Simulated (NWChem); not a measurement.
|  | SMILES | formula | geometry optimised at |
|---|---|---|---|
| A | CC(O)CC(C)C | C6H14O | PBE-D3(BJ)/def2-SVP |
| B | [Zr]([F])([Cl])([F])[F] | ZrClF3 | PBE0/def2-SVP |
| C | [SiH3][SiH2]Cl | Si2H5Cl | PBE0/def2-SVP |
| D | O=C=[N][GaH2] | CH2GaNO | B3LYP/6-31G* (spherical d) |

### Question
Rank by dipole moment, lowest first, as NWChem gives it at PBE/def2-SVP; def2 core potentials past Kr. Flexible species stand in one conformer each, which need not be the lowest.

### Answer
B (0.24 D), C (1.26 D), A (1.64 D), D (2.44 D)
